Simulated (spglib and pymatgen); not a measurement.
A powder of HfAlPt is hexagonal.

Simulated powder pattern, Cu Kα1, λ = 1.54056 Å (kinematic, ideal powder, no thermal factors, no anomalous dispersion; the 18 strongest lines at most, above 1 %, up to 2θ = 90°):

```csv
2θ (°),I/Imax (%)
26.43,41
27.17,22
30.62,16
34.92,64
38.27,100
40.88,14
45.74,25
46.66,30
47.11,30
53.60,13
54.42,14
56.84,12
61.87,16
67.40,20
73.75,11
74.79,22
79.57,13
86.95,13
```

Problem. Assign Miller indices and find the cell.

Solution. Centring P, a = b = 6.738 Å, c = 3.964 Å, α = β = 90.00°, γ = 120.00°. Lines: 26.43° (1 1 -2 0), 27.17° (1 0 -1 1), 30.62° (2 0 -2 0), 34.92° (1 1 -2 1), 38.27° (2 0 -2 1), 40.88° (2 1 -3 0), 45.74° (0002), 46.66° (3 0 -3 0), 47.11° (2 1 -3 1), 53.60° (1 1 -2 2), 54.42° (2 2 -4 0), 56.84° (3 1 -4 0), 61.87° (3 1 -4 1), 67.40° (3 0 -3 2), 73.75° (2 2 -4 2), 74.79° (3 2 -5 1), 79.57° (2 0 -2 3), 86.95° (5 0 -5 1). The structure behind the pattern has space group P-62m (No. 189); the lines alone need not fix it.

Coordinates from mp-1181237 of the Materials Project (computed, not measured). (spglib and pymatgen; tolerance 0.01 Å.)
